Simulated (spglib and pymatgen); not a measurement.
ZrSb: a form to analyse

```
CELL_PARAMETERS angstrom
      5.67076     0.00000     0.00000
      0.00000     5.67076     0.00000
      0.00000     0.00000     5.67076
ATOMIC_POSITIONS crystal
  Zr 0.35658 0.85658 0.64342
  Zr 0.14342 0.14342 0.14342
  Zr 0.85658 0.64342 0.35658
  Zr 0.64342 0.35658 0.85658
  Sb 0.34324 0.65676 0.15676
  Sb 0.15676 0.34324 0.65676
  Sb 0.84324 0.84324 0.84324
  Sb 0.65676 0.15676 0.34324
```

Question: Compute the reciprocal basis b1, b2, b3 (a_i·b_j = 2π δ_ij).

Answer: rows in 1/Å:
```
1.1080  0.0000  0.0000
0.0000  1.1080  0.0000
0.0000  0.0000  1.1080
```

Zone volume 1.360 Å⁻³.

Question: Reduce the Γ-centred 6×6×6 Monkhorst–Pack mesh by symmetry and time reversal: how many points are left?

Answer: 24 of 216.

Coordinates from mp-569671 of the Materials Project (computed, not measured). By spglib and pymatgen, symprec 0.01 Å.
